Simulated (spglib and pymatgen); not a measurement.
Simulated powder pattern, Fe Kα, λ = 1.93735 Å (kinematic, ideal powder, no thermal factors, no anomalous dispersion; the 14 strongest lines at most, above 1 %, up to 2θ = 90°):

```csv
2θ (°),I/Imax (%)
16.66,18
33.69,26
34.16,11
35.57,100
40.76,14
44.32,12
52.88,16
57.75,50
60.25,49
68.55,19
70.83,20
71.96,14
84.27,4.3
88.29,16
```

Pick the candidate that matches the pattern.
A. TiTe2, P-3m1 (No. 164), a = b = 3.8242 Å, c = 6.7183 Å, α = β = 90.00°, γ = 120.00°
B. MgTe, P6₃mc (No. 186), a = b = 4.5902 Å, c = 7.4378 Å, α = β = 90.00°, γ = 120.00°
C. NiTe, R-3m, hexagonal axes (No. 166), a = b = 3.8603 Å, c = 20.0584 Å, α = β = 90.00°, γ = 120.00°
D. HgTe, F-43m (No. 216), a = b = c = 6.5800 Å, α = β = γ = 90.00°

C, NiTe, R-3m, hexagonal axes (No. 166), a = b = 3.8603 Å, c = 20.0584 Å, α = β = 90.00°, γ = 120.00°

Other candidates: TiTe2, DFT-relaxed, Materials Project mp-1907; HgTe, DFT-relaxed, Materials Project mp-2730; MgTe, DFT-relaxed, Materials Project mp-1039.

Structure: Materials Project mp-10264, relaxed with DFT. (spglib and pymatgen; tolerance 0.01 Å.)
